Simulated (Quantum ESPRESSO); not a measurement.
# Quadrupole interaction in KRb2ScBr6

```
KRb2ScBr6
1.0
    0.00000     5.79819     5.79819
    5.79819     0.00000     5.79819
    5.79819     5.79819     0.00000
K Rb Sc Br
1 2 1 6
Cartesian
  5.79819   5.79819   5.79819
  8.69729   8.69729   8.69729
  2.89910   2.89910   2.89910
  0.00000   0.00000   0.00000
  2.65975   5.79819   5.79819
  8.93664   5.79819   5.79819
  5.79819   2.65975   5.79819
  5.79819   8.93664   5.79819
  5.79819   5.79819   2.65975
  5.79819   5.79819   8.93664
```
Geometry: a computed entry of the Materials Project; it was not checked against measured cells. It is KRb2ScBr6 in Fm-3m; whether this form has been observed was not checked. Stability against distortions was not tested. The run has no spin polarisation.

Computed: field gradients by PBE PAW (JTH datasets; density from pw.x of a modified build of Quantum ESPRESSO, gradients reconstructed from it by a script), 20 Ha, k-mesh 4×4×4 through Γ.

```csv
site,site symmetry,Vzz (a.u.),η_Q,∣C_Q∣ (MHz)
K (atom 1),m-3m,0,–,0 (³⁹K)
"Rb (atoms 2, 3)",-43m,0,–,0 (⁸⁵Rb)
Sc (atom 4),m-3m,0,–,0 (⁴⁵Sc)
"Br (atoms 5, 6, 7, 8, 9, 10)",4mm,1.174,0.00,86.3 (⁷⁹Br)
```

Quadrupole moments taken as inputs (sizes, barn, from the tables of PySCF and pymatgen): ³⁹K 0.0585, ⁸⁵Rb 0.276, ⁴⁵Sc 0.22, ⁷⁹Br 0.313.

Principal values are ordered |Vxx| ≤ |Vyy| ≤ |Vzz|, η = (Vxx − Vyy)/Vzz, and C_Q = eQVzz/h is given by its size. Cores are frozen. Against all-electron runs on small test molecules, this scheme's |Vzz| missed by −5 % on Br.
